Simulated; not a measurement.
The program is run on ZnSnP2 (I-42d, 8 atoms in the cell), and the run fails. The aim is a self-consistent single point with DFT, LDA (PW92), plane waves, PAW files made with PBE.

Input:

Input for the program:
```yaml
# ZnSnP2
crystal:
  lattice:
    - [-2.850576, 2.850576, 5.715961]
    - [2.850576, -2.850576, 5.715961]
    - [2.850576, 2.850576, -5.715961]
  atoms:
    - { symbol: Zn, position: [0.750000, 0.250000, 0.500000] }
    - { symbol: Zn, position: [0.000000, 0.000000, 0.000000] }
    - { symbol: Sn, position: [0.250000, 0.750000, 0.500000] }
    - { symbol: Sn, position: [0.500000, 0.500000, 0.000000] }
    - { symbol: P, position: [0.375000, 0.353620, 0.478620] }
    - { symbol: P, position: [0.646380, 0.125000, 0.021380] }
    - { symbol: P, position: [0.875000, 0.896380, 0.521380] }
    - { symbol: P, position: [0.103620, 0.625000, 0.978620] }
basis:
  ecutwfc: 40
kpoints:
  mp_grid: { grid: [7, 7, 7], shift: [0.5, 0.5, 0.5] }
hamiltonian:
  xc: lda
  pseudopotentials: { paw: { folder: ./paw }, kind: paw }
scf:
  occupations: { method: fermi_dirac, width: 0.05 }
output:
  forces: true
  eigenvalues: true
  stress: true
```

Output, abridged:

```
SCF iter   1: F=—  HF=-20012.235363 eV  |F-HF|=—  |Δ(HF+E_count)|=         —  Δρ=1.13e0  dr2=2.52e3  ethr=3.10e-3  ⟨swp⟩=1.0  Hψ=4238  notcnv=0
all-band conjugate gradients solve this SCF's bands
preconditioner: auto → LDOS
SCF iter   2: F=—  HF=-18662.317451 eV  |F-HF|=—  |Δ(HF+E_count)|=    1.35e3  Δρ=1.72e-1  dr2=4.58e1  ethr=3.10e-3  ⟨swp⟩=9.8  Hψ=13607  notcnv=0  defer=25
   [... lines left out ...]
SCF iter   6: F=—  HF=-18638.029075 eV  |F-HF|=—  |Δ(HF+E_count)|=   4.78e-4  Δρ=1.13e-4  dr2=5.09e-5  ethr=2.04e-6  ⟨swp⟩=2.0  Hψ=2492  notcnv=0  defer=54
SCF iter   7: F=—  HF=-18638.029061 eV  |F-HF|=—  |Δ(HF+E_count)|=   1.35e-5  Δρ=1.79e-5  dr2=1.12e-6  ethr=7.07e-8  ⟨swp⟩=2.2  Hψ=2597  notcnv=0  defer=54
SCF iter   8: F=-18638.029061 eV  HF=-18638.029061 eV  |F-HF|=1.10e-8  |Δ(HF+E_count)|=   6.48e-7  Δρ=2.08e-6  dr2=1.54e-8  ethr=1.39e-10  ⟨swp⟩=12.7  Hψ=8340  notcnv=0
Error: refused after 8 iterations: one_centre_occupation = 3.98e0 (threshold 2.00e0); read on the Zn atom at site 1 (counted from 0), in its partial waves of l = 0. The loop had accepted its state. The figure is how many electrons the atom's PAW partial-wave expansion lays in one spin orbital inside its sphere. Of a state that the partial waves describe, at an atom whose sphere does not reach far into another's, it is at most what a level can hold: about one, and more with the corrected tetrahedra; the threshold leaves room over one. Most likely the run has filled a ghost state, a level that the dataset's projectors bind and the atom lacks (a dataset that is sound under one [...]
```

Question: Diagnose the run.

Answer: The fault is this: a cutoff meant in Ry typed as a bare number, read as eV. A bare number is read in the key's own unit, and eV, Ry (13.6 eV) and Ha (27.2 eV) lie far apart, so the setting ends up far from the one that was meant. To fix it, convert the value to the unit that the key expects. The run ended without a result after 8 iterations.

The sound input it was made from differs as follows (other fixes are possible):
```diff
-basis:
-  ecutwfc: 40
```

With that input, the run converged in 9 iterations: free energy E − TS (on the zero of these files) -21156.8278 eV; gap on the k-point mesh 0.88 eV; pressure -4.46 GPa; largest force (vector length) 0.109 eV/Å (DFT, LDA (PW92), plane waves, PAW files made with PBE).

On the sound input: the starting cell comes from a database of computed structures (which also holds hypothetical and non-ambient phases and stackings), without a prior relaxation at this level. Its lattice was rescaled by a random factor within 2.5 % of one. With a pressure of about -4 GPa the cell is away from its equilibrium volume at this level. The program's pressure includes its estimate of the finite-basis (Pulay) stress. The shifted mesh does not hold Γ, so a gap read on it misses any band edge there.
